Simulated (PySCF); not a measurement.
Gas-phase reaction: Sn(CH3)4 ⇌ SnH4 + C4H8 (isobutene)

Method: PySCF energies (xtb for GFN2) plus ideal-gas RRHO corrections (1 bar). † marks an energy on the PBE0/def2-TZVP geometry and frequencies; other levels use their own. CCSD(T) freezes the core. All species are closed-shell singlets. B3LYP is the form with VWN-RPA correlation. Sn: scalar-relativistic def2 core potential, no spin-orbit coupling. CCSD(T) isn't extrapolated to the basis-set limit. The harmonic model lacks anharmonicity and excited electronic states, which grow with temperature; levels with a mode under 35 cm⁻¹ are left out. Internal rotation in Sn(CH3)4, C4H8 (isobutene) is treated as a harmonic vibration of one conformer, which makes the entropy rough.

ΔH° and ΔS° at 298 K: B3LYP/def2-TZVP† 124 kJ, 107 J/K; CCSD(T)/def2-SVP† 105 kJ, 107 J/K; GFN2-xTB -68 kJ, 101 J/K.

Q: With the heat capacities included, give log10 K (1 bar) at 500, 1000, 1400, 1600, 2500 K from B3LYP/def2-TZVP†, CCSD(T)/def2-SVP†, GFN2-xTB.

A: 
```json
[
 {"T (K)": "500", "B3LYP/def2-TZVP†": "-7.4", "CCSD(T)/def2-SVP†": "-5.5", "GFN2-xTB": "12.3"},
 {"T (K)": "1000", "B3LYP/def2-TZVP†": "-1.3", "CCSD(T)/def2-SVP†": "-0.3", "GFN2-xTB": "8.4"},
 {"T (K)": "1400", "B3LYP/def2-TZVP†": "0.3", "CCSD(T)/def2-SVP†": "1.1", "GFN2-xTB": "7.2"},
 {"T (K)": "1600", "B3LYP/def2-TZVP†": "0.9", "CCSD(T)/def2-SVP†": "1.5", "GFN2-xTB": "6.9"},
 {"T (K)": "2500", "B3LYP/def2-TZVP†": "2.1", "CCSD(T)/def2-SVP†": "2.5", "GFN2-xTB": "5.9"}
]
```
